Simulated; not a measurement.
# 1T-HgClI bilayer (like faces together) in a perpendicular field

Wanted: the out-of-plane response of the 1T-HgClI bilayer (like faces together). A positive field points along +c.

Program: an electronic-structure code. Level of theory: plane-wave DFT, PBEsol-D3(BJ), built-in PAW, in the first sound run; inputs show where later runs differ. Results are calculated unless marked as measured.

## (1) Set-up

The cell holds 6 atoms: 2 I, 2 Hg and 2 Cl. Its edges and angles: a = 3.451 Å, b = 3.451 Å, c = 48.811 Å, α = 90.0°, β = 90.0°, γ = 120.0°. Regions: layer 1: 1T-HgClI, 3 atoms (1 I, 1 Hg and 1 Cl); layer 2: 1T-HgClI, 3 atoms (1 I, 1 Hg and 1 Cl). Vacuum lies along c.

## (2) Relaxation

The starting cell is a guess, so the in-plane lattice and the atoms are relaxed first, with the slab cut off from its images along the normal.

Input file input.yaml:

```yaml
crystal:
  lattice:
    - [3.450814, 0.0, 0.0]
    - [-1.725407, 2.9884925877, 0.0]
    - [0.0, 0.0, 48.8112202396]
  atoms:
    - { symbol: I, position: [0.6666666667, 0.3333333333, 0.4087175019] }
    - { symbol: Hg, position: [0.0, 0.0, 0.4449485278] }
    - { symbol: Cl, position: [0.3333333333, 0.6666666667, 0.4682450061] }
    - { symbol: I, position: [0.0, 0.0, 0.5912824981] }
    - { symbol: Hg, position: [0.3333333333, 0.6666666667, 0.5550514722] }
    - { symbol: Cl, position: [0.6666666667, 0.3333333333, 0.5317549939] }
  periodic: [true, true, false]
kpoints:
  mp_grid: { grid: [12, 12, 1] }
hamiltonian:
  xc: pbesol
  dispersion: d3bj
scf:
  occupations: { method: fermi_dirac, width: 0.05 }
  convergence: { dr2_threshold: 1.0e-09 }
relax:
  f_tol: 0.004
  max_steps: 90
  cell: {}
output:
  write_potential: true
  write_density: true
  volumetric_format: npy
```

Started as:

```console
> dft run input.yaml --threads 4 --pin off --max-ram 6144MiB --backend cpu --events-out ev --progress --plain --runs-dir out
```

Numbers of over 12 decimals in the logs are rounded to 6 here.

The program printed:

```text
Warning: relax.cell: scf.convergence.dr2_threshold = 1e-9 eV is looser than the 1.67769165994e-10 eV advised for a relaxation that steers and ends on the stress (1e-10 eV for each atom of the cell: 6, times the square of relax.cell.stress_2d_tol = 0.05 N/m over 18.9 Å (the atoms' height at the walk's start and 5 Å past either face), 2.644e-2 GPa, over a crystal's default 0.05). What an SCF threshold leaves in a stress goes as its square root, and in the free energy as the threshold itself, and one threshold admits the most on a small cell: [figures from the program's tests cut] Set scf.convergence.dr2_threshold to 1.67769165994e-10 eV or tighter. [rest of the remark cut]
Engine: dft, aarch64-unknown-linux-gnu
Pseudopotentials: kind: paw
Pseudopotential: I, paw, valence charge 17, recommended cutoff 420 eV (normal), I.paw
Pseudopotential: Hg, paw, valence charge 20, recommended cutoff 420 eV (normal), Hg.paw
Pseudopotential: Cl, paw, valence charge 7, recommended cutoff 420 eV (normal), Cl.paw
Functional definition: PBEsol
  exchange = pbesol_x
  correlation = pbesol_c
Crystal: 6 atoms, lattice volume = 503.377 Å³
Basis set: ecut = 420 eV, 9751 PW (Γ), exchange–correlation on 48×48×720 points (8 copies of the dense FFT grid, shifted against one another)
Bands: 53, of which v1, the nominal top of the filled ones, is band 44 counted from 1 (43 counted from 0)
Symmetry: 6 space group operations
Space group: P3m1 (ITA 156), of the structure as read, at distance tolerance 8.0e-5 Å
k-points: 19 of 144 (time reversal used)
Non-local potential: I, projectors of the file, l = 0: 2, l = 1: 2, l = 2: 2, l = 3: 2
Non-local potential: Hg, projectors of the file, l = 0: 3, l = 1: 2, l = 2: 2, l = 3: 1
Non-local potential: Cl, projectors of the file, l = 0: 2, l = 1: 2, l = 2: 2
PAW form: soft (Blöchl's): semilocal exchange-correlation on the pseudo side does not see the compensation charge
PAW frozen core: I, regenerated for the run's functional, and the local potential with it (the file was generated under x = pbe(κ = 0.804, μ = 0.219515), c = pbe(β = 0.066725))
PAW frozen core: Hg, regenerated for the run's functional, and the local potential with it (the file was generated under x = pbe(κ = 0.804, μ = 0.219515), c = pbe(β = 0.066725))
PAW frozen core: Cl, regenerated for the run's functional, and the local potential with it (the file was generated under x = pbe(κ = 0.804, μ = 0.219515), c = pbe(β = 0.066725))
PAW one-centre angular grid: I, 590 points (default); XC on 64 Gauss nodes
PAW one-centre angular grid: Hg, 590 points (default); XC on 64 Gauss nodes
PAW one-centre angular grid: Cl, 110 points (default); XC on 64 Gauss nodes
Initial density: superposition of atomic densities (neutral atoms: chi_scale 0, normalization atom), corrected by the library's trained network
Initial wavefunctions: pseudopotential atomic-orbital guess
Functional: x = pbesol(κ = 0.804, μ = 0.123457), c = pbesol(β = 0.046)
SCF iter   1: F=—  HF=-44319.373255 eV  |F-HF|=—  |Δ(HF+E_count)|=         —  Δρ=3.48e-3  dr2=1.59e-1  ethr=1.77e-3  ⟨swp⟩=19.8  Hψ=7945  notcnv=0  defer=24
preconditioner: auto → Resta (q_TF=auto, 2.040 Å⁻¹)  ε∞=1.9  [insulator: Δε(μ)=0.637 eV  Ē_g=12.521 eV  σ=0.050 eV  W_gap=1.00  n_scr=30 (ndim 8)  ℏωp=11.9 eV  f_vac=0.736  D(μ)=0.00/eV (n_scr^D=0)  ε∞_Penn≈1.9  vacuum switching on, ρ_ref=1.1e-2 e/Å³]
SCF iter   2: F=—  HF=-44319.363125 eV  |F-HF|=—  |Δ(HF+E_count)|=   1.01e-2  Δρ=1.78e-3  dr2=1.23e-1  ethr=1.81e-4  ⟨swp⟩=5.7  Hψ=2853  notcnv=0  defer=50
SCF iter   3: F=—  HF=-44319.347302 eV  |F-HF|=—  |Δ(HF+E_count)|=   1.58e-2  Δρ=9.42e-4  dr2=6.25e-3  ethr=1.40e-4  ⟨swp⟩=5.2  Hψ=1609  notcnv=0  defer=50
SCF iter   4: F=—  HF=-44319.347070 eV  |F-HF|=—  |Δ(HF+E_count)|=   2.32e-4  Δρ=3.55e-4  dr2=7.87e-4  ethr=7.10e-6  ⟨swp⟩=3.6  Hψ=2292  notcnv=0  defer=48
SCF iter   5: F=—  HF=-44319.347070 eV  |F-HF|=—  |Δ(HF+E_count)|=   4.53e-7  Δρ=1.07e-4  dr2=5.91e-5  ethr=8.95e-7  ⟨swp⟩=3.3  Hψ=2013  notcnv=0  defer=48
SCF iter   6: F=—  HF=-44319.347108 eV  |F-HF|=—  |Δ(HF+E_count)|=   3.86e-5  Δρ=3.22e-5  dr2=1.63e-5  ethr=6.71e-8  ⟨swp⟩=3.7  Hψ=2188  notcnv=0  defer=48
SCF iter   7: F=—  HF=-44319.347108 eV  |F-HF|=—  |Δ(HF+E_count)|=   2.11e-7  Δρ=1.78e-5  dr2=8.06e-6  ethr=1.85e-8  ⟨swp⟩=3.6  Hψ=1936  notcnv=0  defer=48
SCF iter   8: F=—  HF=-44319.346953 eV  |F-HF|=—  |Δ(HF+E_count)|=   1.55e-4  Δρ=8.36e-6  dr2=8.80e-7  ethr=9.16e-9  ⟨swp⟩=2.4  Hψ=1270  notcnv=0  defer=48
SCF iter   9: F=—  HF=-44319.346953 eV  |F-HF|=—  |Δ(HF+E_count)|=   1.75e-7  Δρ=2.82e-6  dr2=4.34e-8  ethr=9.99e-10  ⟨swp⟩=3.4  Hψ=1963  notcnv=0  defer=48
SCF iter  10: F=—  HF=-44319.346953 eV  |F-HF|=—  |Δ(HF+E_count)|=   3.23e-8  Δρ=7.24e-7  dr2=4.23e-9  ethr=4.94e-11  ⟨swp⟩=3.1  Hψ=2018  notcnv=0  defer=48
SCF iter  11: F=-44319.346953 eV  HF=-44319.346953 eV  |F-HF|=1.30e-9  |Δ(HF+E_count)|=   3.71e-9  Δρ=2.81e-7  dr2=5.96e-10  ethr=1.14e-12  ⟨swp⟩=13.3  Hψ=8091  notcnv=0
SCF 1 converged in 11 iterations: F = -44319.346953 eV  dr2 = 5.96e-10
  greatest PAW one-centre occupation: 1.000 electrons in one spin orbital (limit 2), on the Hg atom at site 4 (counted from 0), in its partial waves of l = 0
relax step   1: F+E_penalty+E_count = -44319.34695294 eV  Δ(F+E_penalty+E_count) = +0.000e0 eV  max|allowed force component| = 6.063e0 eV/Å  Δτ_max = 0.0000 Å  P = +61.612 N/m  Ω = 503.377 Å³  fix = [c, alpha, beta]  reactions: c +0.000 N/m  (11 SCF iters, accepted)
Crystal: 6 atoms, lattice volume = 529.496 Å³
Basis set: ecut = 420 eV, 10225 PW (Γ), exchange–correlation on 48×48×720 points (8 copies of the dense FFT grid, shifted against one another)
Initial density: handed on by an earlier stage of this run
Initial wavefunctions: those handed on with the density
iter 1 solved again at ethr=8.52e-5 eV; its pass at ethr=3.10e-3 eV (dr2=7.50e-2 eV) is discarded
SCF iter   1: F=—  HF=-44323.340617 eV  |F-HF|=—  |Δ(HF+E_count)|=         —  Δρ=4.15e-3  dr2=7.57e-2  ethr=8.52e-5  ⟨swp⟩=5.6  Hψ=7863  notcnv=0  defer=6
preconditioner: auto → LDOS  [metal: Δε(μ)=0.053 eV  Ē_g=11.816 eV  σ=0.050 eV  W_gap=0.25  n_scr=30 (ndim 8)  ℏωp=11.6 eV  f_vac=0.729  D(μ)=0.56/eV (n_scr^D=6)  β→1.0]
SCF iter   2: F=—  HF=-44323.342786 eV  |F-HF|=—  |Δ(HF+E_count)|=   2.17e-3  Δρ=2.67e-3  dr2=6.35e-2  ethr=8.52e-5  ⟨swp⟩=4.9  Hψ=2332  notcnv=0  defer=3
SCF iter   3: F=—  HF=-44323.321806 eV  |F-HF|=—  |Δ(HF+E_count)|=   2.10e-2  Δρ=6.28e-4  dr2=5.11e-3  ethr=7.22e-5  ⟨swp⟩=3.2  Hψ=2434  notcnv=0  defer=45
[...]
relax step  11: F+E_penalty+E_count = -44325.76540687 eV  Δ(F+E_penalty+E_count) = -2.211e-4 eV  max|allowed force component| = 3.641e-3 eV/Å  Δτ_max = 0.0136 Å  P = -0.019 N/m  Ω = 697.624 Å³  energy of the carried Pulay correction = -1.006e-3 eV  fix = [c, alpha, beta]  reactions: c -0.000 N/m  (8 SCF iters, accepted)
Basis set: ecut = 420 eV, 13615 PW (Γ), exchange–correlation on 60×60×720 points (8 copies of the dense FFT grid, shifted against one another)
iter 1 solved again at ethr=2.36e-6 eV; its pass at ethr=3.10e-3 eV (dr2=2.07e-3 eV) is discarded
SCF iter   1: F=—  HF=-44325.748823 eV  |F-HF|=—  |Δ(HF+E_count)|=         —  Δρ=2.61e-4  dr2=1.29e-5  ethr=2.36e-6  ⟨swp⟩=5.7  Hψ=10014  notcnv=0  defer=4
eigensolver tolerance schedule: the retry pair's looser diagonalisation over-reported the residual by 159.99 of it (diagonalisation noise at 0.14 of the residual, at the tolerance the schedule requests for it); recorded, not acted on — ethr = c·dr2/N_el stays at c = 1.0e-1
preconditioner: auto → Resta (q_TF=auto, 1.932 Å⁻¹)  ε∞=1.9  [insulator: Δε(μ)=1.360 eV  Ē_g=10.733 eV  σ=0.050 eV  W_gap=1.00  n_scr=96 (ndim 8)  ℏωp=10.1 eV  f_vac=0.741  D(μ)=0.00/eV (n_scr^D=0)  ε∞_Penn≈1.9  vacuum switching on, ρ_ref=8.4e-3 e/Å³]
SCF iter   2: F=—  HF=-44325.759723 eV  |F-HF|=—  |Δ(HF+E_count)|=   1.09e-2  Δρ=1.31e-4  dr2=3.23e-6  ethr=1.46e-8  ⟨swp⟩=4.3  Hψ=2731  notcnv=0  defer=3
SCF iter   3: F=—  HF=-44325.765651 eV  |F-HF|=—  |Δ(HF+E_count)|=   5.93e-3  Δρ=2.90e-5  dr2=3.20e-6  ethr=3.67e-9  ⟨swp⟩=4.7  Hψ=2297  notcnv=0  defer=7
SCF iter   4: F=—  HF=-44325.766123 eV  |F-HF|=—  |Δ(HF+E_count)|=   4.72e-4  Δρ=1.17e-5  dr2=4.54e-7  ethr=3.63e-9  ⟨swp⟩=2.3  Hψ=1318  notcnv=0  defer=10
SCF iter   5: F=—  HF=-44325.766257 eV  |F-HF|=—  |Δ(HF+E_count)|=   1.34e-4  Δρ=3.61e-6  dr2=4.03e-8  ethr=5.16e-10  ⟨swp⟩=2.7  Hψ=1456  notcnv=0  defer=10
SCF iter   6: F=—  HF=-44325.766280 eV  |F-HF|=—  |Δ(HF+E_count)|=   2.31e-5  Δρ=7.42e-7  dr2=3.64e-9  ethr=4.58e-11  ⟨swp⟩=3.0  Hψ=1646  notcnv=0  defer=12
iter 7 met the thresholds in force, and the SCF goes on: an eigenvalue changes by 3.47 meV, over its tolerance of 1.07 meV (output.eigenvalues, Limitations)
SCF iter   7: F=-44325.766282 eV  HF=-44325.766282 eV  |F-HF|=3.57e-8  |Δ(HF+E_count)|=   1.98e-6  Δρ=2.08e-7  dr2=3.31e-10  ethr=1.14e-12  ⟨swp⟩=35.8  Hψ=9771  notcnv=0
iter 8 met the thresholds in force, and the SCF goes on: an eigenvalue changes by 3.45 meV, over its tolerance of 1.09 meV (output.eigenvalues, Limitations)
SCF iter   8: F=-44325.766282 eV  HF=-44325.766282 eV  |F-HF|=2.07e-9  |Δ(HF+E_count)|=   3.31e-8  Δρ=7.87e-8  dr2=1.95e-10  ethr=1.00e-12  ⟨swp⟩=9.9  Hψ=6012  notcnv=0
Mixer restart at iter 8: flushing history
SCF iter   9: F=-44325.766282 eV  HF=-44325.766282 eV  |F-HF|=6.13e-9  |Δ(HF+E_count)|=   4.03e-9  Δρ=2.56e-7  dr2=6.02e-9  ethr=1.00e-12  ⟨swp⟩=2.5  Hψ=1475  notcnv=0  κ⁻¹=1.0e0(r=1)
SCF iter  10: F=-44325.766282 eV  HF=-44325.766282 eV  |F-HF|=1.67e-10  |Δ(HF+E_count)|=  6.91e-10  Δρ=1.80e-8  dr2=6.19e-12  ethr=1.00e-12  ⟨swp⟩=9.3  Hψ=6342  notcnv=0
SCF 12 converged in 10 iterations: F = -44325.766282 eV  dr2 = 6.19e-12
relax step  12: F+E_penalty+E_count = -44325.76628186 eV  Δ(F+E_penalty+E_count) = -8.750e-4 eV  max|allowed force component| = 3.762e-3 eV/Å  Δτ_max = 0.0000 Å  P = -0.029 N/m  Ω = 697.624 Å³  fix = [c, alpha, beta]  reactions: c -0.000 N/m  stress off target by 2.86e-2 N/m on what of the cell is left free  SCF on the basis re-selected at this cell (its energy is not comparable with the rows above)  (10 SCF iters)
basis re-selected at this cell: Δ(F+E_penalty+E_count) = -8.750e-4 eV, ΔP = -0.009 N/m vs the last step (what re-selecting the basis moved, of the pressure what is left beyond the Pulay correction that the steps carried, after the strain that the cell walked since its last selection, with what the two solves' SCF thresholds leave and, on support functions, any second-order correction that the steps lacked; it is no measure of the basis error at this ecutwfc). The dense FFT grid was sized anew with the basis: this SCF ran on 30×30×360 points, the steps before it on 27×27×360, so part of this shift can come from that change (see relax.cell in the input reference). [rest of the remark cut]
WARN: The output density's exchange-correlation potential varies sharply where the density is thin. Do not read a vacuum level from v_tot or v_xc, or from such a field of the output density. On a cell that repeats whose density bears no net charge and no dipole along the vacuum's axis use v_es (v_loc + v_h of the components); under efield.dipole_correction with no amplitude use v_es + v_field, which holds any externa [...]
SCF converged after 10 iterations
an eigenvalue changed by more than its tolerance at an iteration that met the thresholds in force, so the SCF went on 2 times, its first undamped step at iteration 8: the last check found none over its tolerance
Free energy (F): -44325.766282 eV
Harris-Foulkes:  -44325.766282 eV  (|F-HF|=1.67e-10)
Internal energy: -44325.766282 eV  (E = F + TS)
E sigma→0 (E₀):  -44325.766282 eV
Entropy (-TS):   -0.000000 eV (-0.000 meV/atom)
Fermi energy:    -5.101874 eV
--- Per-component energies (eV) ---
  E_band       = -2883.316666
  E_kinetic    = 1904.131756
  E_local      = -421127.968767  (includes V_loc(G=0)·N_el)
  E_nonlocal   = 36.776707
  E_hartree    = 209516.934924
  E_xc         = -900.444204
  E_vxc        = -1018.034114  (∫ρ·V_xc dr)
  E_paw        = -30357.003165  (= ΣΔE_a)
  E_vpaw       = -1712.094301  (= ΣTr[D̂ρ^β])
  E_aug_tail   = 0.002050  (compensation charges beyond the density's cutoff)
  E_ewald      = 196601.488864
  E_disp       = -1.322899  (pairwise vdW)
  E_core_change = 1.638451  (= ΣΔE_core)
  E_smearing   = -0.000000  (= −TS)
  E_closure    = 0.000000  (closes the sum)
  Σ components = -44325.766282   (vs F -44325.766282, Δ=0.00e0)
--- Forces (eV/Å), atoms counted from 1 ---
  atom   1  I      0.00000000    -0.00000000     0.00376191
  atom   2  Hg    -0.00000000    -0.00000000     0.00024197
  atom   3  Cl     0.00000000     0.00000000    -0.00370874
  atom   4  I      0.00000000    -0.00000000    -0.00321935
  atom   5  Hg    -0.00000000    -0.00000000    -0.00034698
  atom   6  Cl     0.00000000     0.00000000     0.00327141
  max |Σ_I F_I| component: 2.05e-7 eV/Å
--- 2D stress c σ (N/m, compression-positive) ---
       -0.028606      -0.000000       0.000000
       -0.000000      -0.028606       0.000000
        0.000000       0.000000      -0.000000
  P = ½ c Tr σ = -0.0286 N/m
--- Band table (eV; the first three rows and the last of 19) ---
  k-point 0: bands = [... 40 lower, -5.8457, -5.8457, -5.8253, -5.8253, -4.4637, -3.8185, -1.3943, -1.2909, ... 5 higher]
  k-point 1: bands = [... 40 lower, -6.1569, -6.1294, -5.8966, -5.8736, -4.2426, -3.7300, -1.0963, -1.0029, ... 5 higher]
  k-point 2: bands = [... 40 lower, -6.7658, -6.6823, -6.0191, -5.9865, -3.8508, -3.6219, -0.7635, -0.6233, ... 5 higher]
  k-point 18: bands = [... 40 lower, -7.2131, -7.1645, -6.5680, -6.5096, -3.7292, -3.7100, 0.0522, 0.0720, ... 5 higher]
  the weakly bound empty levels are not read free of the cell's end (no_gap_told)
--- Relaxed structure (10 steps of the walk, 10 accepted, 2 SCFs on fresh bases) ---
  F+E_penalty+E_count = -44325.76628186 eV   max|allowed force component| = 3.762e-3 eV/Å   (the final SCF, on the basis selected at the relaxed cell)
  cell:  # Å, volume = 697.6242 Å³
    - [4.062427, 0, 0]
    - [-2.031214, 3.518165, 0]
    - [0, 0, 48.8112202396]
  atoms:
    - { symbol: I, position: [0.666667, 0.333333, 0.409534] }
    - { symbol: Hg, position: [3.1498767753292726e-19, 6.299753550658603e-19, 0.445991] }
    - { symbol: Cl, position: [0.333333, 0.666667, 0.473834] }
    - { symbol: I, position: [-2.4665094635407357e-19, -4.933018927081483e-19, 0.590466] }
    - { symbol: Hg, position: [0.333333, 0.666667, 0.554014] }
    - { symbol: Cl, position: [0.666667, 0.333333, 0.526161] }
```

Elapsed: 3 min, on 4 threads of Arm Neoverse V2, shared host; peak memory 1.4 GiB.

Relaxation path:

```tsv
step	energy less that of the first step (eV)	largest force component (eV/Å)	volume (Å³)
1	0.0000	6.0633	503.38
2	-3.9736	2.8240	529.50
3	-5.6032	1.2121	581.25
4	-6.2201	0.4203	634.93
5	-6.3237	0.1539	668.67
6	-6.3310	0.0985	672.55
7	-6.3326	0.0017	672.19
8*	-6.3979	0.0022	672.19
9	-6.4140	0.0065	685.39
10	-6.4182	0.0185	698.17
11	-6.4185	0.0036	697.62
12*	-6.4193	0.0038	697.62
```

Relaxation steps marked * repeat the geometry before them on a plane-wave basis chosen anew for their cell, so energy and pressure can jump there.

Forces are held to the 6 operations that the run works with; a distortion that breaks them can't arise in this run.

```tsv
cell as run	before	after	change
a (Å)	3.451	4.062	+17.7 %
b (Å)	3.451	4.062	+17.7 %
```

The atoms that moved most (Å, along periodic axes as changes of fractional coordinates times the final cell, across vacuum about the mean position):

```tsv
atom	dx	dy	dz	length
Cl6	0.000	0.000	-0.273	0.273
Cl3	0.000	0.000	0.273	0.273
Hg2	0.000	0.000	0.051	0.051
Hg5	0.000	0.000	-0.051	0.051
I1	0.000	0.000	0.040	0.040
I4	0.000	0.000	-0.040	0.040
```

Final coordinates:

```xyz
6
Lattice="4.0624 0.0000 0.0000 -2.0312 3.5182 0.0000 0.0000 0.0000 48.8112" Properties=species:S:1:pos:R:3
I     2.0312    1.1727   19.9899
Hg    0.0000    0.0000   21.7694
Cl    0.0000    2.3454   23.1284
I     0.0000    0.0000   28.8214
Hg    0.0000    2.3454   27.0421
Cl    2.0312    1.1727   25.6825
```

The lattice constant a goes from 3.451 to 4.062 Å.

[end of part 1 of 4]

[Logs are printed without paths, hosts, clocks, repeated set-up lines and the standing remarks that a program may print on its own settings, such as how far it seeks lower states.]

[Hosts, paths, dates, database ids (printed as entryN), source tags and the programs' standing remarks are cut or masked in the printed files.]

[Maps of the electrostatic potential energy from the program leave out the sawtooth potential of an applied field or a dipole correction, so their vacuum need not be flat; planar profiles and work functions include it.]
